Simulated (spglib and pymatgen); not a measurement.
The cell below is in an arbitrary setting: basis, origin, orientation and order of atoms are not standard.

```cif
data_Tb10Tl6
_chemical_formula_sum 'Tb10 Tl6'
_space_group_name_H-M_alt 'P 1'
_space_group_IT_number 1
_cell_length_a 16.96775
_cell_length_b 9.00206
_cell_length_c 11.21741
_cell_angle_alpha 66.343
_cell_angle_beta 150.925
_cell_angle_gamma 90.000
loop_
_space_group_symop_operation_xyz
  'x, y, z'
loop_
_atom_site_label
_atom_site_type_symbol
_atom_site_fract_x
_atom_site_fract_y
_atom_site_fract_z
_atom_site_occupancy
Tb1 Tb 0.66289 0.97960 0.54039 1
Tb2 Tb 0.92622 0.47960 0.30372 1
Tb3 Tb 0.42622 0.45294 0.30372 1
Tb4 Tb 0.68955 0.95294 0.06705 1
Tb5 Tb 0.00955 0.29961 0.13705 1
Tb6 Tb 0.50955 0.79961 0.13705 1
Tb7 Tb 0.84288 0.13294 0.47039 1
Tb8 Tb 0.34288 0.63294 0.47039 1
Tb9 Tb 0.18955 0.21627 0.06705 1
Tb10 Tb 0.16289 0.71627 0.54039 1
Tl1 Tl 0.92622 0.11879 0.30372 1
Tl2 Tl 0.02370 0.61879 0.90120 1
Tl3 Tl 0.42622 0.81375 0.30372 1
Tl4 Tl 0.32874 0.31375 0.70624 1
Tl5 Tl 0.52370 0.71627 0.90120 1
Tl6 Tl 0.82874 0.21627 0.70624 1
```

Task: Find the space group, the conventional cell and the occupied Wyckoff positions.

Result: Hexagonal, point group 6/mmm, Pearson symbol hP16; the primitive cell holds 16 atoms. Sites, in one of the equivalent choices of origin:

Space group P6₃/mcm (No. 193); a = b = 9.002 Å, c = 6.693 Å, α = β = 90.00°, γ = 120.00°

```json
[
 {"atom": "Tb", "site": "4d", "symmetry": "3.2", "x": "0.3333", "y": "0.6667", "z": "0.0000"},
 {"atom": "Tb", "site": "6g", "symmetry": "m2m", "x": "0.2367", "y": "0.2367", "z": "0.7500"},
 {"atom": "Tl", "site": "6g", "symmetry": "m2m", "x": "0.4025", "y": "0.4025", "z": "0.2500"}
]
```

Structure: Materials Project mp-30879, relaxed with DFT. (spglib and pymatgen; tolerance 0.01 Å.)
